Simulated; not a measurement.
Input for the program: R-BLYP/def2-TZVPP on C5H12 (SMILES CCC(C)C), a point of a torsion scan.

Input for the program:
```yaml
crystal:
  periodic: [false, false, false]
  atoms:
    - {symbol: C, position_ang: [1.65714446, 0.83677108, 0.07114810]}
    - {symbol: C, position_ang: [0.73339783, 0.22932798, 1.12235492]}
    - {symbol: C, position_ang: [-0.58819523, -0.39434971, 0.60549641]}
    - {symbol: C, position_ang: [-0.78004214, -0.30900334, -0.90790099]}
    - {symbol: C, position_ang: [-1.78413025, 0.25449789, 1.30305870]}
    - {symbol: H, position_ang: [2.53527530, 1.25207908, 0.56224225]}
    - {symbol: H, position_ang: [1.99445742, 0.08911045, -0.64166915]}
    - {symbol: H, position_ang: [1.16504531, 1.63908443, -0.47146947]}
    - {symbol: H, position_ang: [0.48849692, 1.01419182, 1.84142351]}
    - {symbol: H, position_ang: [1.29504323, -0.53322462, 1.66613982]}
    - {symbol: H, position_ang: [-0.58663789, -1.45808082, 0.86960616]}
    - {symbol: H, position_ang: [-0.83850286, 0.72501366, -1.23772231]}
    - {symbol: H, position_ang: [-1.71008711, -0.80284056, -1.18294442]}
    - {symbol: H, position_ang: [0.03022918, -0.80102421, -1.43832545]}
    - {symbol: H, position_ang: [-1.83549429, 1.31365248, 1.05852892]}
    - {symbol: H, position_ang: [-1.70194137, 0.15252550, 2.38308709]}
    - {symbol: H, position_ang: [-2.71349972, -0.21475755, 0.98665044]}
basis:
  gaussian:
    orbitals: def2-TZVPP
hamiltonian:
  xc: {name: BLYP}
scf: {lower_state_search: off}
```

The head of its log:

```
WARN dft: RAYON_NUM_THREADS=2 ignored (pool sized by the plan → 2); use --threads N
Functional definition: BLYP
these checks for a lower state are left out or cut short: stability, starts, cluster_reference, orbital_swaps, neighbouring_geometries, increment
integrals: 0.28 GiB planned
1608 factors; their error is unknown
mean field: 2.23 GiB planned
mean field evaluation 1: about -5355.3753 eV, gradient 1.0e2 eV
mean field evaluation 2: about -5296.9768 eV, gradient 1.8e2 eV
```

Question: What total energy does the run end on?

Answer: -197.6970 hartree.
